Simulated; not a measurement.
One thermal frame of Ti (hcp), cell Ti48, started from the crystal [in the run: it stayed crystalline; mean temperature 297 K (target 300 K); density 4.53 g/cm³], 300 K, computed (plane waves, PAW) at several levels on the same positions and k-sampling (one point, (1/4, 1/4, 1/4)); no spin polarisation or spin-orbit coupling.

The frame comes from MD with PBE. The base level is PBE (cutoff 420 eV), whose static pressure on this k-sampling is -0.4 GPa. On the run's last frame a denser k-mesh moved the forces by 0.029 eV/Å rms, the static pressure by 0.03 GPa and the free energy by -1 meV/atom, which is about how far such values are converged. That check is the base level's. Differences between levels on one k-sampling err less than the absolute values. Cutoffs of the other levels: 500 eV for r2SCAN, the files' default (420 eV for most) otherwise. Volume per atom 17.56 Å³.

| level | static pressure less the base's (GPa) | rms force change from the base (eV/Å) | cost |
|---|---|---|---|
| PBE | 0 | 0 | (base) |
| r2SCAN | ? | ? | around 2.1 core-minutes (rough) |

Problem. Fill in the missing entries.

Solution. 
- r2SCAN, static pressure less the base's (GPa): -0.7
- r2SCAN, rms force change from the base (eV/Å): 0.05

The program is a code for electronic structure.
